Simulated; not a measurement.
Diatomic CH+, multiplicity 3 (an upper state: multiplicity 1 came lower at CCSD(T)/def2-TZVPP on PBE0 minima).

Seven points along R, fitted to fifth degree in 1/R; most abundant isotopes. Runs in def2 and cc sets follow the lowest solution found near the PBE0 minimum.

The values were computed with an electronic-structure code (Gaussian basis) for Hartree–Fock, density functionals and correlated methods. Each number belongs to the level named beside it.

Energies at PBE0/def2-TZVPP:

```json
[
 {"R (Å)": "1.057121", "E (hartree)": "-38.00565323"},
 {"R (Å)": "1.085538", "E (hartree)": "-38.00774687"},
 {"R (Å)": "1.111682", "E (hartree)": "-38.00877664"},
 {"R (Å)": "1.141236", "E (hartree)": "-38.00906901"},
 {"R (Å)": "1.170789", "E (hartree)": "-38.00858810"},
 {"R (Å)": "1.204890", "E (hartree)": "-38.00724978"},
 {"R (Å)": "1.244674", "E (hartree)": "-38.00485383"}
]
```

With a reduced mass of 0.9297 u, find the minimum, the force constant and the constants.

A fifth-degree polynomial in 1/R puts the minimum at r_e = 1.1368 Å with force constant 396 N/m. Then ω_e = (1/2πc)√(k/μ) = 2690 cm⁻¹ and B_e = h/(8π²cμr_e²) = 14.03 cm⁻¹; the cubic and quartic terms give α_e = 0.63 and ω_e x_e = 82 cm⁻¹.

The program is an electronic-structure code.
